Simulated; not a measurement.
Energy per area of a face: (110) film, 14 layers, bare

Method: PBE (plane waves to 420 eV, PAW).

Against the bulk crystal on the same in-plane k-mesh (and the ending's molecule); atoms relaxed in the symmetry of the start, in-plane lattice held, smallest surface cell. Spin was allowed only where a name says so.

Spin-orbit coupling is left out.

| material | energy per area (J/m²) |
|---|---|
| SiC (zinc blende, 3C) | … |
| BN (zinc blende) | 2.77 |
| BP (zinc blende) | … |
| AlN (zinc blende, the less common polytype) | 2.22 |
| InAs (zinc blende) | 0.45 |

**Question.** What belongs in the gaps?

**Answer.** 
- SiC (zinc blende, 3C), energy per area (J/m²): 2.90
- BP (zinc blende), energy per area (J/m²): 1.96
